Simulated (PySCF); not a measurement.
PySCF input file for Cl₂GeH, SMILES [Cl][GeH][Cl] (connectivity only; charge and spin as stated), charge +1, multiplicity 1, ωB97X-D3(BJ)/def2-TZVP. 

```python
import numpy as np
from pyscf import gto, scf, dft
from pyscf.geomopt import geometric_solver

mol = gto.M(
    atom='''
    Cl   -0.00221279   -0.54043691   -1.75049433
    Ge    0.00395662    0.51019244    0.00000000
    Cl   -0.00221279   -0.54043691    1.75049433
    H    -0.05137707    2.04869695   -0.00000001
    ''',
    basis='def2-TZVP',
    charge=1,
    spin=0,
    max_memory=1600,
    verbose=3,
)
mf = dft.RKS(mol, xc='wb97x-d3bj').density_fit(auxbasis='def2-universal-jkfit')
mf.grids.level = 3
mf.conv_tol = 1e-9
mf.max_cycle = 100
mf.kernel()
grad = mf.nuc_grad_method()
grad.grid_response = mol.nao <= 150
conv, mol_eq = geometric_solver.kernel(grad, convergence_set='GAU_TIGHT', maxsteps=100)
print(mol_eq.tostring(format='xyz'))
mf.reset(mol_eq)
mf.kernel()
```

Output:

```
converged SCF energy = -2997.74386040449
[banner and settings of the optimiser left out]
Geometry optimization cycle 1
Cartesian coordinates (Angstrom)
 Atom        New coordinates             dX        dY        dZ
  Cl  -0.002213  -0.540437  -1.750494    0.000000  0.000000  0.000000
  Ge   0.003957   0.510192   0.000000    0.000000  0.000000  0.000000
  Cl  -0.002213  -0.540437   1.750494    0.000000  0.000000  0.000000
   H  -0.051377   2.048697  -0.000000    0.000000  0.000000  0.000000

WARN: Mole.unit (angstrom) is changed to Bohr

converged SCF energy = -2997.74386040451
--------------- DFRKS_Scanner gradients ---------------
         x                y                z
0 Cl    -0.0006760289    -0.0004999710    -0.0015197115
1 Ge     0.0025806777    -0.0075624603     0.0000000004
2 Cl    -0.0006760286    -0.0004999645     0.0015197115
3 H    -0.0012286201     0.0085623852    -0.0000000004
----------------------------------------------
cycle 1: E = -2997.7438604  dE = -2997.74  norm(grad) = 0.0120294
Step    0 : Gradient = 6.015e-03/8.650e-03 (rms/max) Energy = -2997.7438604045
Hessian Eigenvalues: 4.50000e-02 5.00000e-02 5.00000e-02 ... 1.60000e-01 3.02313e-01 3.02313e-01

Geometry optimization cycle 2
Cartesian coordinates (Angstrom)
 Atom        New coordinates             dX        dY        dZ
  Cl   0.020703  -0.541039  -1.734954    0.022916 -0.000602  0.015541
  Ge  -0.073716   0.525691   0.000000   -0.077672  0.015498  0.000000
  Cl   0.020703  -0.541039   1.734953    0.022916 -0.000602 -0.015541
   H  -0.019536   2.034403   0.000000    0.031841 -0.014294  0.000000
converged SCF energy = -2997.74360797587
--------------- DFRKS_Scanner gradients ---------------
         x                y                z
0 Cl     0.0020377683    -0.0003876859     0.0004091713
1 Ge    -0.0068441330     0.0027477224    -0.0000000015
2 Cl     0.0020377684    -0.0003876784    -0.0004091696
3 H     0.0027685930    -0.0019723683    -0.0000000012
----------------------------------------------
cycle 2: E = -2997.74360798  dE = 0.000252429  norm(grad) = 0.00865378
Step    1 : Displace = 4.750e-02/7.920e-02 (rms/max) Trust = 1.000e-01 (=) Grad = 4.327e-03/7.375e-03 (rms/max) E (change) = -2997.7436079759 (+2.524e-04) Quality = -0.532
Hessian Eigenvalues: 5.00000e-02 5.00000e-02 5.00000e-02 ... 2.19274e-01 2.99852e-01 3.02313e-01

Geometry optimization cycle 3
Cartesian coordinates (Angstrom)
 Atom        New coordinates             dX        dY        dZ
  Cl   0.008677  -0.533898  -1.745612   -0.012026  0.007140 -0.010658
  Ge  -0.033405   0.518118   0.000000    0.040310 -0.007573  0.000000
  Cl   0.008677  -0.533899   1.745612   -0.012026  0.007140  0.010658
   H  -0.035795   2.027695   0.000000   -0.016259 -0.006708  0.000000
converged SCF energy = -2997.74407928669
--------------- DFRKS_Scanner gradients ---------------
         x                y                z
0 Cl     0.0006150692     0.0001584695    -0.0001759704
1 Ge    -0.0021056656     0.0016002199    -0.0000000005
2 Cl     0.0006150694     0.0001584653     0.0001759727
3 H     0.0008755274    -0.0019171650    -0.0000000018
----------------------------------------------
cycle 3: E = -2997.74407929  dE = -0.000471311  norm(grad) = 0.0035079
Step    2 : Displace = 2.554e-02/4.101e-02 (rms/max) Trust = 2.375e-02 (-) Grad = 1.754e-03/2.645e-03 (rms/max) E (change) = -2997.7440792867 (-4.713e-04) Quality = 0.878
Hessian Eigenvalues: 5.00000e-02 5.00000e-02 5.00000e-02 ... 2.71341e-01 3.01002e-01 3.02313e-01

Geometry optimization cycle 4
Cartesian coordinates (Angstrom)
 Atom        New coordinates             dX        dY        dZ
  Cl   0.002682  -0.545131  -1.734715   -0.005995 -0.011232  0.010897
  Ge  -0.012647   0.525242  -0.000000    0.020758  0.007124 -0.000000
  Cl   0.002682  -0.545131   1.734715   -0.005995 -0.011232 -0.010897
   H  -0.044563   2.043035   0.000000   -0.008768  0.015340 -0.000000
converged SCF energy = -2997.74411204058
--------------- DFRKS_Scanner gradients ---------------
         x                y                z
0 Cl    -0.0001016591    -0.0004703141     0.0005085996
1 Ge     0.0003838513    -0.0003906506    -0.0000000005
2 Cl    -0.0001016591    -0.0004703074    -0.0005085966
3 H    -0.0001805334     0.0013312476     0.0000000002
----------------------------------------------
cycle 4: E = -2997.74411204  dE = -3.27539e-05  norm(grad) = 0.00175646
Step    3 : Displace = 1.841e-02/2.193e-02 (rms/max) Trust = 3.359e-02 (+) Grad = 8.782e-04/1.343e-03 (rms/max) E (change) = -2997.7441120406 (-3.275e-05) Quality = 0.416
Hessian Eigenvalues: 4.99998e-02 5.00000e-02 5.00000e-02 ... 2.85674e-01 3.02313e-01 3.09927e-01

Geometry optimization cycle 5
Cartesian coordinates (Angstrom)
 Atom        New coordinates             dX        dY        dZ
  Cl   0.003676  -0.536929  -1.744105    0.000994  0.008202 -0.009390
  Ge  -0.016250   0.518261  -0.000000   -0.003603 -0.006982 -0.000000
  Cl   0.003676  -0.536929   1.744105    0.000994  0.008201  0.009389
   H  -0.042949   2.033615   0.000000    0.001614 -0.009421  0.000000
converged SCF energy = -2997.74413719378
--------------- DFRKS_Scanner gradients ---------------
         x                y                z
0 Cl     0.0000173367     0.0000388615    -0.0000866159
1 Ge    -0.0000573294    -0.0004137203     0.0000000037
2 Cl     0.0000173365     0.0000388685     0.0000866172
3 H     0.0000226559     0.0003360036    -0.0000000003
----------------------------------------------
cycle 5: E = -2997.74413719  dE = -2.51532e-05  norm(grad) = 0.000553615
Step    4 : Displace = 1.079e-02/1.250e-02 (rms/max) Trust = 3.359e-02 (=) Grad = 2.768e-04/4.177e-04 (rms/max) E (change) = -2997.7441371938 (-2.515e-05) Quality = 0.917
Hessian Eigenvalues: 4.99997e-02 5.00000e-02 5.00000e-02 ... 2.92500e-01 3.02313e-01 3.29954e-01

Geometry optimization cycle 6
Cartesian coordinates (Angstrom)
 Atom        New coordinates             dX        dY        dZ
  Cl   0.003477  -0.537467  -1.742728   -0.000199 -0.000538  0.001377
  Ge  -0.015545   0.519761  -0.000000    0.000705  0.001500 -0.000000
  Cl   0.003477  -0.537467   1.742727   -0.000199 -0.000538 -0.001377
   H  -0.043255   2.033190   0.000000   -0.000307 -0.000425  0.000000
converged SCF energy = -2997.74413747571
--------------- DFRKS_Scanner gradients ---------------
         x                y                z
0 Cl    -0.0000072735    -0.0000027546     0.0000337493
1 Ge     0.0000153956     0.0003610900    -0.0000000006
2 Cl    -0.0000072735    -0.0000027494    -0.0000337569
3 H    -0.0000008483    -0.0003555723    -0.0000000006
----------------------------------------------
cycle 6: E = -2997.74413748  dE = -2.81929e-07  norm(grad) = 0.000509367
Step    5 : Displace = 1.367e-03/1.658e-03 (rms/max) Trust = 4.750e-02 (+) Grad = 2.547e-04/3.614e-04 (rms/max) E (change) = -2997.7441374757 (-2.819e-07) Quality = 0.272
Hessian Eigenvalues: 4.99931e-02 5.00000e-02 5.00000e-02 ... 2.89418e-01 3.02313e-01 3.20458e-01

Geometry optimization cycle 7
Cartesian coordinates (Angstrom)
 Atom        New coordinates             dX        dY        dZ
  Cl   0.003545  -0.537518  -1.743022    0.000068 -0.000051 -0.000295
  Ge  -0.015722   0.519319   0.000000   -0.000177 -0.000442  0.000000
  Cl   0.003545  -0.537519   1.743022    0.000068 -0.000051  0.000295
   H  -0.043213   2.033735   0.000000    0.000042  0.000545  0.000000
converged SCF energy = -2997.74413782822
--------------- DFRKS_Scanner gradients ---------------
         x                y                z
0 Cl    -0.0000006673    -0.0000008305     0.0000000639
1 Ge    -0.0000003439    -0.0000036835    -0.0000000033
2 Cl    -0.0000006673    -0.0000008385    -0.0000000666
3 H     0.0000016787     0.0000053791    -0.0000000013
----------------------------------------------
cycle 7: E = -2997.74413783  dE = -3.52516e-07  norm(grad) = 6.90875e-06
Step    6 : Displace = 4.223e-04/5.493e-04 (rms/max) Trust = 4.750e-02 (=) Grad = 3.454e-06/5.635e-06 (rms/max) E (change) = -2997.7441378282 (-3.525e-07) Quality = 0.990
Hessian Eigenvalues: 4.99809e-02 5.00000e-02 5.00000e-02 ... 2.89011e-01 3.02313e-01 3.19451e-01

Geometry optimization cycle 8
Cartesian coordinates (Angstrom)
 Atom        New coordinates             dX        dY        dZ
  Cl   0.003558  -0.537506  -1.743031    0.000013  0.000012 -0.000009
  Ge  -0.015720   0.519314   0.000000    0.000002 -0.000005  0.000000
  Cl   0.003558  -0.537506   1.743031    0.000013  0.000012  0.000009
   H  -0.043242   2.033714   0.000000   -0.000029 -0.000020 -0.000000
converged SCF energy = -2997.74413782851
--------------- DFRKS_Scanner gradients ---------------
         x                y                z
0 Cl    -0.0000010195    -0.0000002964     0.0000003347
1 Ge     0.0000006369     0.0000010694    -0.0000000005
2 Cl    -0.0000010192    -0.0000003038    -0.0000003423
3 H     0.0000014017    -0.0000004840    -0.0000000005
----------------------------------------------
cycle 8: E = -2997.74413783  dE = -2.89219e-10  norm(grad) = 2.49714e-06
Step    7 : Displace = 1.480e-05/1.936e-05 (rms/max) Trust = 6.718e-02 (+) Grad = 1.249e-06/1.483e-06 (rms/max) E (change) = -2997.7441378285 (-2.892e-10) Quality = 1.730
Hessian Eigenvalues: 4.99809e-02 5.00000e-02 5.00000e-02 ... 2.89011e-01 3.02313e-01 3.19451e-01
Converged! =D

4
XYZ from PySCF
Cl          0.00355804       -0.53750626       -1.74303129
Ge         -0.01572029        0.51931361        0.00000007
Cl          0.00355803       -0.53750650        1.74303129
H          -0.04324186        2.03371444        0.00000016
converged SCF energy = -2997.74413782852
```

Self-consistency was reached.
